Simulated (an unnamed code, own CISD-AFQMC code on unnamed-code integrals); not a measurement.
H2GeO2, SMILES `[OH][Ge][OH]` (excited triplet; H–O–Ge–O torsion -97°, O–Ge–O–H torsion -97°) (charge 0, multiplicity 3). This triplet is an excited state, 2.94 eV above the relaxed singlet at the level frozen-core CCSD(T)/cc-pVTZ // B3LYP-D3(BJ)/def2-TZVP (unnamed code).

Z-matrix (Å, degrees):
```
Ge
O 1 1.8187
H 2 0.9661 1 110.00
O 1 1.8187 2 116.92 3 -97.13
H 4 0.9661 1 110.00 2 -97.14
```
Charge 0, spin multiplicity 3.

Frozen-core correlation energies in cc-pVDZ at a geometry from B3LYP-D3(BJ)/def2-TZVP, on an HF energy of -2226.18873 Ha (<S^2> = 2.02). Wave-function levels are from the unnamed code, the walk from an own CISD-AFQMC code on the unnamed code integrals (time step 0.005/Ha, trial state from CCSD amplitudes, largest double 0.03).

```tsv
level	correlation energy (mHa)
MP2	-459.4
CCSD	-474.6
CCSD(T)	-487.4
```

What correlation energy does phaseless AFQMC give, and where does it lie among these levels?

-489.8 ± 0.4 mHa (one standard error). AFQMC minus each level: MP2 -30.4 mHa, CCSD -15.2 mHa, CCSD(T) -2.4 mHa.
